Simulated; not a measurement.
# (ScN)1(CdO)2 [001] superlattice, started as rocksalt type: from the cell to its phonons, part 2 of 2

Wanted: phonon frequencies of (ScN)1(CdO)2 [001] superlattice, started as rocksalt type and what follows from them.

DFT LDA, scalar-relativistic, plane waves, PAW.

So far. Step 2 (Bringing the structure to rest, smearing width 0.1 eV): Valence density in the ac plane of the conventional cell at fractional y = 0.000, with atoms of Cd and N and O and Sc within 0.2 Å of it. It is the smooth field of the valence electrons, not physical close to the nuclei.

The structure was built from a prototype and need not be the compound's stable phase.

## Step 2: Bringing the structure to rest, smearing width 0.1 eV (continued)

ELF in the ac plane of the conventional cell at fractional y = 0.000, with atoms of Cd and N and O and Sc within 0.2 Å of it. It is the smooth field of the valence electrons, not physical close to the nuclei.

Values, 24 rows by 14 columns, each cell a mean:
```
0.52 0.61 0.65 0.44 0.16 0.07 0.10 0.12 0.09 0.08 0.23 0.53 0.66 0.58
0.37 0.33 0.21 0.11 0.06 0.05 0.07 0.07 0.06 0.05 0.07 0.14 0.26 0.34
0.71 0.69 0.62 0.47 0.27 0.12 0.07 0.06 0.08 0.15 0.32 0.52 0.65 0.70
0.52 0.65 0.78 0.73 0.48 0.20 0.09 0.07 0.10 0.28 0.56 0.76 0.77 0.61
0.69 0.75 0.76 0.64 0.40 0.16 0.08 0.07 0.10 0.23 0.48 0.69 0.76 0.72
0.36 0.34 0.29 0.22 0.14 0.08 0.05 0.05 0.06 0.09 0.16 0.24 0.31 0.35
0.37 0.34 0.27 0.20 0.13 0.08 0.06 0.05 0.06 0.09 0.14 0.22 0.30 0.35
0.77 0.69 0.53 0.38 0.23 0.12 0.08 0.07 0.09 0.15 0.27 0.42 0.58 0.71
0.70 0.63 0.49 0.35 0.22 0.12 0.08 0.07 0.09 0.14 0.25 0.39 0.54 0.65
0.28 0.26 0.22 0.18 0.14 0.10 0.07 0.06 0.08 0.11 0.15 0.19 0.24 0.27
0.59 0.59 0.58 0.52 0.41 0.25 0.13 0.09 0.15 0.30 0.44 0.54 0.59 0.60
0.33 0.53 0.77 0.80 0.70 0.44 0.22 0.15 0.26 0.54 0.74 0.81 0.72 0.47
0.52 0.64 0.77 0.77 0.65 0.40 0.20 0.14 0.24 0.50 0.70 0.78 0.74 0.60
0.44 0.43 0.41 0.36 0.28 0.18 0.10 0.08 0.12 0.22 0.32 0.38 0.42 0.43
0.37 0.35 0.28 0.21 0.15 0.10 0.07 0.06 0.08 0.11 0.16 0.23 0.30 0.36
0.80 0.71 0.54 0.39 0.24 0.12 0.08 0.07 0.09 0.15 0.28 0.43 0.60 0.74
0.67 0.60 0.47 0.34 0.20 0.11 0.08 0.07 0.08 0.14 0.24 0.38 0.52 0.63
0.24 0.23 0.19 0.14 0.10 0.07 0.05 0.05 0.05 0.08 0.11 0.16 0.20 0.23
0.56 0.54 0.47 0.35 0.21 0.10 0.06 0.05 0.07 0.13 0.24 0.39 0.50 0.55
0.58 0.69 0.78 0.70 0.46 0.19 0.09 0.07 0.10 0.26 0.54 0.74 0.77 0.66
0.64 0.72 0.79 0.70 0.44 0.18 0.09 0.07 0.10 0.25 0.53 0.74 0.78 0.70
0.54 0.52 0.44 0.31 0.17 0.09 0.06 0.06 0.07 0.11 0.21 0.36 0.47 0.53
0.51 0.46 0.33 0.16 0.06 0.05 0.07 0.09 0.07 0.05 0.07 0.20 0.38 0.48
0.32 0.49 0.67 0.54 0.20 0.07 0.10 0.13 0.09 0.09 0.29 0.61 0.65 0.43
```
Columns run along a (3.2 Å), rows up along c (13.6 Å), edges of the conventional cell, whose origin can differ from the input's. Atoms in or near the plane, at fractional coordinates: Cd at (0.00, 0.67), Cd at (0.00, 0.33), N at (0.00, 0.50), O at (0.00, 0.16), O at (0.00, 0.84), Sc at (0.00, 0.00).

Electrostatic potential energy in the ac plane of the conventional cell at fractional y = 0.000, with atoms of Cd and N and O and Sc within 0.2 Å of it. With pseudopotentials it is smooth inside the atoms' cores, unlike the true potential.

Values in eV, 24 rows by 14 columns, each cell a mean:
```
-36 -33 -21  -6   5  12  15  16  14  10   3 -10 -27 -34
  0   1   6  10  13  15  16  16  16  14  12   9   4   1
  0   3  11  15  16  16  16  16  16  16  16  15   9   2
-36 -30 -14   8  16  16  16  16  16  16  16   3 -21 -33
-21 -16   0  13  16  16  16  16  16  17  16  10  -6 -18
 12  13  15  16  16  16  16  16  16  16  16  16  14  13
 -5  -4   0   6  12  15  16  16  16  14  10   4  -1  -4
-20 -16 -11  -6   3  12  15  16  15  10   0  -8 -13 -17
-17 -14 -10  -5   5  13  15  16  15  11   2  -7 -11 -15
  0   2   6  10  14  16  16  16  16  15  13   9   4   1
  3   6  12  16  17  17  16  16  16  17  16  15  10   5
-37 -34 -13   9  16  16  16  16  16  16  15   4 -22 -36
-29 -24  -4  12  16  16  16  16  16  16  16   8 -12 -26
  9  11  14  16  16  16  16  16  16  16  16  15  13  10
 -6  -4   0   6  12  15  16  16  16  14  10   4  -2  -5
-21 -17 -11  -7   3  12  15  16  15  10   0  -8 -13 -18
-16 -13  -9  -4   5  13  15  16  15  11   2  -6 -11 -14
  2   3   6  11  14  15  16  16  16  15  13   9   5   2
  7  10  14  16  17  17  16  16  16  17  17  16  13   9
-32 -26  -9  10  16  16  16  16  16  16  16   5 -16 -28
-30 -24  -7  11  16  16  16  16  16  16  16   7 -14 -26
  8  10  13  15  16  16  16  16  16  16  16  15  12   9
-12  -8  -1   6  11  14  16  16  15  13  10   4  -4  -9
-39 -38 -29  -9   3  12  15  15  14   9   0 -14 -34 -38
```
Columns run along a (3.2 Å; values clipped at the 3rd and 97th percentile), rows up along c (13.6 Å), edges of the conventional cell, whose origin can differ from the input's. Atoms in or near the plane, at fractional coordinates: Cd at (0.00, 0.67), Cd at (0.00, 0.33), N at (0.00, 0.50), O at (0.00, 0.16), O at (0.00, 0.84), Sc at (0.00, 0.00).

In this step the volume went from 12.38 to 11.90 Å³/atom.

## Step 3: Bringing the structure to rest, smearing width 0.01 eV

The relaxation is repeated from its end, on the mesh and smearing that suit the cell and gap now reached.

The input, input.yaml:

```yaml
crystal:
  lattice:
    - [2.2953839402, 2.2953839402, 0.0]
    - [-2.2953839402, 2.2953839402, 0.0]
    - [2.2953839402, 0.0, 6.775453864]
  atoms:
    - { symbol: Cd, position: [0.3345868643, 0.6654131357, 0.3308262715] }
    - { symbol: Cd, position: [0.6654131357, 0.3345868643, 0.6691737285] }
    - { symbol: "N", position: [0.5, 0.5, 0.0] }
    - { symbol: O, position: [0.8376619409, 0.1623380591, 0.3246761183] }
    - { symbol: O, position: [0.1623380591, 0.8376619409, 0.6753238817] }
    - { symbol: Sc, position: [0.0, 0.0, 0.0] }
kpoints:
  mp_grid: { grid: [10, 10, 10] }
hamiltonian:
  xc: lda
scf:
  occupations: { method: gaussian, width: 0.01 }
output:
  forces: true
  stress: true
  eigenvalues: true
  write_density: true
  write_potential: true
  elf: true
  volumetric_format: npy
relax:
  adjacent_minimum: "off"
  f_tol: 0.005
  max_steps: 80
  cell: { stress_tol: 0.05 }
```

Command:

```bash
dft run input.yaml --threads 8 --pin off --max-ram 14336MiB --backend cpu --events-out ev --progress --plain --runs-dir out
```

Numbers of over 12 decimals in the logs are rounded to 6 here.

The log of the run:

```text
[...]
Crystal: 6 atoms, lattice volume = 71.397 Å³
Basis set: ecut = 420 eV, 1371 PW (Γ)
Bands: 41, of which v1, the nominal top of the filled ones, is band 34 counted from 1 (33 counted from 0)
Symmetry: 16 space group operations
[...]
k-points: 102 of 1000
[...]
- [2.2953839402, 2.2953839402, 0.0]
    - [-2.2953839402, 2.2953839402, 0.0]
    - [2.2953839402, 0.0, 6.775453864]
  atoms:
    - { symbol: Cd, position: [0.334587, 0.665413, 0.3308262715] }
    - { symbol: Cd, position: [0.665413, 0.334587, 0.669174] }
    - { symbol: N, position: [0.500000, 0.500000, 0.0] }
    - { symbol: O, position: [0.837662, 0.16233805915, 0.3246761183] }
    - { symbol: O, position: [0.162338, 0.837662, 0.675324] }
    - { symbol: Sc, position: [0.0, 0.0, 0.0] }
[key lines of the parts left out:]
SCF converged after 8 iterations
Free energy (F): -19812.370177 eV
Fermi energy:    13.752102 eV
P = ⅓ Tr σ = -0.0121 GPa (-0.121 kbar)
```

It took 4.1 s on 8 threads of Arm Neoverse V2, shared host; peak memory 0.77 GiB; 30 s of CPU time.

Little changed from the start: no atom moved by 0.005 Å and no cell edge by 0.1 %.

This step gave:

```yaml
pressure: -0.01207 GPa
gap_on_the_k_mesh: 0.1834 eV
direct_gap_on_mesh: 0.2139 eV
```

In this step the volume went from 11.90 to 11.90 Å³/atom.

## Step 4: Relaxing to small forces for the phonons

Phonons need a cell at rest on their own settings, so the relaxation is repeated with tight tolerances on forces and stress, using the mesh and the filling of the phonon run that follows.

The input, input.yaml:

```yaml
crystal:
  lattice:
    - [2.2953839402, 2.2953839402, 0.0]
    - [-2.2953839402, 2.2953839402, 0.0]
    - [2.2953839402, 0.0, 6.775453864]
  atoms:
    - { symbol: Cd, position: [0.3345868643, 0.6654131358, 0.3308262715] }
    - { symbol: Cd, position: [0.6654131358, 0.3345868643, 0.6691737285] }
    - { symbol: "N", position: [0.5, 0.5, 0.0] }
    - { symbol: O, position: [0.8376619409, 0.1623380592, 0.3246761183] }
    - { symbol: O, position: [0.1623380592, 0.8376619409, 0.6753238817] }
    - { symbol: Sc, position: [0.0, 0.0, 0.0] }
kpoints:
  mp_grid: { grid: [12, 12, 12] }
hamiltonian:
  xc: lda
scf:
  occupations: { method: gaussian, width: 0.01 }
output:
  forces: true
  stress: true
  eigenvalues: true
relax:
  adjacent_minimum: "off"
  f_tol: 0.001
  max_steps: 60
  cell: { stress_tol: 0.01 }
```

The log of the run:

```text
[...]
Crystal: 6 atoms, lattice volume = 71.397 Å³
Basis set: ecut = 420 eV, 1371 PW (Γ)
Bands: 41, of which v1, the nominal top of the filled ones, is band 34 counted from 1 (33 counted from 0)
Symmetry: 16 space group operations
[...]
k-points: 163 of 1728
[...]
- [2.295315, 2.295315, 0.0]
    - [-2.295315, 2.295315, 0.0]
    - [2.295315, 0, 6.775299]
  atoms:
    - { symbol: Cd, position: [0.334573, 0.665427, 0.330855] }
    - { symbol: Cd, position: [0.665427, 0.334573, 0.669145] }
    - { symbol: N, position: [0.500000, 0.500000, 0.0] }
    - { symbol: O, position: [0.837669, 0.162331, 0.324662] }
    - { symbol: O, position: [0.162331, 0.837669, 0.675338] }
    - { symbol: Sc, position: [1.2046690811138808e-17, 1.204669080467646e-17, 0.0] }
[key lines of the parts left out:]
SCF converged after 8 iterations
Free energy (F): -19812.370412 eV
Fermi energy:    13.753560 eV
P = ⅓ Tr σ = 0.0022 GPa (0.022 kbar)
```

It took 8.3 s on 8 threads; peak memory 0.86 GiB; 62 s of CPU time.

Little changed from the start: no atom moved by 0.005 Å and no cell edge by 0.1 %.

Numbers from this step:

```yaml
pressure: 0.002192 GPa
```

The largest force component left is 0.15 meV/Å and the pressure is 0.002 GPa, within the tolerances set. The cell now holds 11.90 Å³/atom.

## Step 5: Linear response at the zone centre

The zone centre is the only wavevector solved here; it holds the modes that light can see, as far as symmetry allows. No field response is asked.

The input, input.yaml:

```yaml
crystal:
  lattice:
    - [2.2953146062, 2.2953146062, 0.0]
    - [-2.2953146062, 2.2953146062, 0.0]
    - [2.2953146062, 0.0, 6.7752986447]
  atoms:
    - { symbol: Cd, position: [0.3345726804, 0.6654273196, 0.3308546392] }
    - { symbol: Cd, position: [0.6654273196, 0.3345726804, 0.6691453608] }
    - { symbol: "N", position: [0.5, 0.5, 0.0] }
    - { symbol: O, position: [0.8376688696, 0.1623311304, 0.3246622607] }
    - { symbol: O, position: [0.1623311304, 0.8376688696, 0.6753377393] }
    - { symbol: Sc, position: [0.0, 0.0, 0.0] }
kpoints:
  mp_grid: { grid: [12, 12, 12] }
hamiltonian:
  xc: lda
scf:
  occupations: { method: gaussian, width: 0.01 }
output:
  eigenvalues: true
phonons:
  method: dfpt
```

The log of the run:

```text
Warning: crystal.symmetry: narrowed to the stabiliser of the run's FFT grids — unitary ops 16 → 4. A phonons.method: dfpt run fills in the rows of the dynamical matrix that it does not solve by its symmetry operations, which is exact only for operations that map its FFT grids onto themselves: filled in by any other, the frequencies could depend on the order in which like atoms are typed, or, by more than the grids' own error, on where the crystal sits among the grids' points. Excluded: 12 operations. The run can therefore solve more perturbations, solve them on more k-points, or both, and cost more. [rest of the remark cut]
[...]
Crystal: 6 atoms, lattice volume = 71.391 Å³
Basis set: ecut = 420 eV, 1371 PW (Γ), exchange–correlation on 48×48×96 points (8 copies of the dense FFT grid, shifted against one another)
Bands: 41, of which v1, the nominal top of the filled ones, is band 34 counted from 1 (33 counted from 0)
Symmetry: 16 space group operations
k-points: 476 of 1728 (irreducible under 2 space group operations, time reversal used)
[...]
SCF iter   1: F=—  HF=-19812.419076 eV  |F-HF|=—  |Δ(HF+E_count)|=         —  Δρ=1.62e-2  dr2=1.68e-1  ethr=1.77e-3  ⟨swp⟩=5.8  Hψ=65256  notcnv=0
[...]
SCF iter  10: F=-19812.370415 eV  HF=-19812.370415 eV  |F-HF|=0.00e0  |Δ(HF+E_count)|=  7.28e-12  Δρ=7.13e-8  dr2=2.70e-12  ethr=1.00e-12  ⟨swp⟩=9.3  Hψ=82749  notcnv=0
SCF 1 converged in 10 iterations: F = -19812.370415 eV  dr2 = 2.70e-12
[...]
DFPT response loops at Γ: preconditioner auto → Resta (q_TF=auto, 2.706 Å⁻¹)  ε∞=18.1 (no band partly filled); β = 1.00, the filter's whole step (`scf.mixing.beta` (0.50) is not read by the response loops at its default; to damp them type it under 1.00, their step now; it binds the ground state too); Broyden in place of MSR1
SCF converged after 10 iterations
Free energy (F): -19812.370415 eV
[...]
Internal energy: -19812.370415 eV  (E = F + TS)
E sigma→0 (E₀):  -19812.370415 eV
Fermi energy:    13.753560 eV
[...]
--- Band table (eV; the first three rows and the last of 476) ---
  k-point 0: bands = [... 30 lower, 11.0156, 11.9887, 13.6312, 13.6312, 13.8451, 14.7435, 17.5376, 17.5376, ... 3 higher]
  k-point 1: bands = [... 30 lower, 11.0096, 11.8671, 13.6332, 13.6332, 14.0044, 14.7434, 17.5357, 17.5357, ... 3 higher]
  k-point 2: bands = [... 30 lower, 10.9919, 11.5948, 13.6381, 13.6381, 14.3875, 14.7431, 17.5305, 17.5305, ... 3 higher]
  k-point 475: bands = [... 30 lower, 10.7208, 11.9829, 12.3124, 12.3576, 16.3256, 16.3595, 17.4323, 18.7495, ... 3 higher]
--- Phonons (Γ-DFPT): 12 representative perturbations + reference, on 476 of 1728 k-points (Σ response iterations 37) ---
  ASR residual: 3.654e-5 → 0.000e0 eV/Å²; symmetrization residual: 6.445e-6 eV/Å²
  The last average, over the group as it would stand without the narrowing to the FFT grids, took up to 8.356e-6 eV/Å² of the zone centre's force constants
  ASR residual per site (eV/Å²): 2.88e-5 2.88e-5 1.57e-5 3.65e-5 3.65e-5 3.61e-5
  Γ frequencies (cm⁻¹): 0.00 0.00 0.00 91.26 91.26 99.94 99.94 146.93 146.93 177.88 234.40 239.95 343.04 343.04 362.62 362.62 423.90 576.33
  non-analytic LO–TO correction: not included (Born effective charges unavailable; polar crystals: no LO–TO splitting at Γ)
```

It took 3.3 min on 8 threads; peak memory 4.4 GiB; 24 min of CPU time.

In the SCF lines HF is the Harris–Foulkes energy and dr2 the Hartree energy of the density residual, in eV; the loop may stop once dr2 is under the threshold and the program's other checks hold. Hψ counts applications of the Hamiltonian.

This step gave:

```
sum-rule residual before enforcement                    : 3.65e-5 eV/Å²
point group                                             : 4/mmm
highest optical mode at the zone centre (no LO-TO term) : 576.3 cm⁻¹
lowest optical zone-centre mode                         : 91.26 cm⁻¹
```

Without the LO-TO term. Patterns of degenerate modes are one choice out of their space. Modes at Γ, with each element's share of the kinetic energy:

| mode | frequency (cm⁻¹) | symmetry | Cd % | N % | O % | Sc % |
| --- | --- | --- | --- | --- | --- | --- |
| 1 | 0.0 | acoustic | 71 | 4 | 10 | 14 |
| 2 | 0.0 | acoustic | 71 | 4 | 10 | 14 |
| 3 | 0.0 | acoustic | 71 | 4 | 10 | 14 |
| 4 | 91.3 | Eg | 93 | 0 | 7 | 0 |
| 5 | 91.3 | Eg | 93 | 0 | 7 | 0 |
| 6 | 99.9 | Eu | 3 | 27 | 3 | 67 |
| 7 | 99.9 | Eu | 3 | 27 | 3 | 67 |
| 8 | 146.9 | Eu | 19 | 61 | 1 | 19 |
| 9 | 146.9 | Eu | 19 | 61 | 1 | 19 |
| 10 | 177.9 | A1g | 100 | 0 | 0 | 0 |
| 11 | 234.4 | A2u | 10 | 3 | 85 | 3 |
| 12 | 239.9 | A2u | 18 | 1 | 0 | 81 |
| 13 | 343.0 | Eu | 7 | 7 | 86 | 0 |
| 14 | 343.0 | Eu | 7 | 7 | 86 | 0 |
| 15 | 362.6 | Eg | 7 | 0 | 93 | 0 |
| 16 | 362.6 | Eg | 7 | 0 | 93 | 0 |
| 17 | 423.9 | A1g | 0 | 0 | 100 | 0 |
| 18 | 576.3 | A2u | 1 | 92 | 5 | 2 |

Displacements in mode 5 (91.3 cm⁻¹), the largest set to 1:
```
Cd1  0.01  1.00  0.00
Cd2 -0.01 -1.00  0.00
N3   0.00  0.00  0.00
O4   0.01  0.71  0.00
O5  -0.01 -0.71  0.00
Sc6  0.00  0.00  0.00
```

Displacements in mode 10 (177.9 cm⁻¹), the largest set to 1:
```
Cd1  0.00  0.00  1.00
Cd2  0.00  0.00 -1.00
N3   0.00  0.00  0.00
O4   0.00  0.00  0.01
O5   0.00  0.00 -0.01
Sc6  0.00  0.00  0.00
```

Before it was imposed, the acoustic sum rule was missed by 3.7e-5 eV/Å². Small misses are needed for a sound result but don't prove that mesh and cutoff are converged. The lowest optical mode is real, 91.3 cm⁻¹.

## Step 6: Isotope substitution, element Cd, natural mass 112.414 amu

An isotope changes the mass and not the force constants, so no new electronic calculation is needed; the shifts show which modes move this element.

The same force constants with the mass of Cd changed from 112.414 to 115.905 u (phonopy, no LO-TO term). Both lists are sorted by frequency; levels can cross, so a row need not hold one and the same mode. Modes under 3 cm⁻¹ are left out. Isotope shifts, by row:

| q | rank | natural mass (cm⁻¹) | changed mass (cm⁻¹) |
| --- | --- | --- | --- |
| 0 0 0 | 4 | 91.26 | 89.97 |
| 0 0 0 | 5 | 91.26 | 89.97 |
| 0 0 0 | 6 | 99.94 | 99.9 |
| 0 0 0 | 7 | 99.94 | 99.9 |
| 0 0 0 | 8 | 146.9 | 146.5 |
| 0 0 0 | 9 | 146.9 | 146.5 |
| 0 0 0 | 10 | 177.9 | 175.2 |
| 0 0 0 | 11 | 234.4 | 234 |
| 0 0 0 | 12 | 239.9 | 239.3 |
| 0 0 0 | 13 | 343 | 342.7 |
| 0 0 0 | 14 | 343 | 342.7 |
| 0 0 0 | 15 | 362.6 | 362.3 |
| 0 0 0 | 16 | 362.6 | 362.3 |
| 0 0 0 | 17 | 423.9 | 423.9 |
| 0 0 0 | 18 | 576.3 | 576.3 |

A mode of this element alone would shift by -1.52 %. The highest zone-centre frequency without the field goes from 576.3 to 576.3 cm⁻¹ (-0.0 %). The product of the frequency ratios over all optical modes at Γ is 0.943; the product rule, (m/m′)^(3k/2) (M′/M)^(3/2) with k = 2 such atoms and M the mass of the cell, gives 0.943.

## Step 7: Another isotope, element N, natural mass 14.007 amu

The same for N, from 14.01 to 15.00 u.

A mode of this element alone would shift by -3.37 %. The highest zone-centre frequency without the field goes from 576.3 to 558.5 cm⁻¹ (-3.1 %). The product of the frequency ratios over all optical modes at Γ is 0.907; the product rule, (m/m′)^(3k/2) (M′/M)^(3/2) with k = 1 such atoms and M the mass of the cell, gives 0.907.

## Step 8: Another isotope, element O, natural mass 15.999 amu

The same for O, from 16.00 to 18.00 u.

The same force constants with the mass of O changed from 15.999 to 17.999 u (phonopy, no LO-TO term). Both lists are sorted by frequency; levels can cross, so a row need not hold one and the same mode. Modes under 3 cm⁻¹ are left out. Isotope shifts, by row:

```csv
q,rank,natural mass (cm⁻¹),changed mass (cm⁻¹)
0 0 0,4,91.26,90.88
0 0 0,5,91.26,90.88
0 0 0,6,99.94,99.78
0 0 0,7,99.94,99.78
0 0 0,8,146.9,146.8
0 0 0,9,146.9,146.8
0 0 0,10,177.9,177.9
0 0 0,11,234.4,223
0 0 0,12,239.9,239.9
0 0 0,13,343,326.3
0 0 0,14,343,326.3
0 0 0,15,362.6,343.3
0 0 0,16,362.6,343.3
0 0 0,17,423.9,399.7
0 0 0,18,576.3,574.7
```

A mode of this element alone would shift by -5.72 %. The highest zone-centre frequency without the field goes from 576.3 to 574.7 cm⁻¹ (-0.3 %). The product of the frequency ratios over all optical modes at Γ is 0.716; the product rule, (m/m′)^(3k/2) (M′/M)^(3/2) with k = 2 such atoms and M the mass of the cell, gives 0.716.

## Step 9: Summary of results

```json
{"space group after relaxation (within 0.01 Å)": "I4/mmm", "volume per atom": "11.9 Å³", "gap on the k-mesh": "0.183 eV", "highest optical mode at the zone centre (no LO-TO term)": "576 cm⁻¹", "lowest optical zone-centre mode": "91.3 cm⁻¹", "imaginary modes at Γ (the only wavevector solved)": "none"}
```

The structure is stable against zone-centre distortions, since no mode there is imaginary; other wavevectors were not solved, so zone-boundary instabilities are untested. Without the field, the optical modes at Γ span 91 to 576 cm⁻¹. No dispersion was computed. The highest mode in this list at Γ, 576.3 cm⁻¹, is mostly motion of N (92 % of the kinetic energy). The starting cell was built on a prototype and not taken from a measurement, so the phase need not exist. These are harmonic frequencies at zero temperature: anharmonic shifts, linewidths and thermal expansion are left out.

[Logs are printed without paths, hosts, clocks, repeated set-up lines and the standing remarks that a program may print on its own settings, such as how far it seeks lower states.]

[Hosts, paths, dates, database ids (printed as entryN), source tags and the programs' standing remarks are cut or masked in the printed files.]
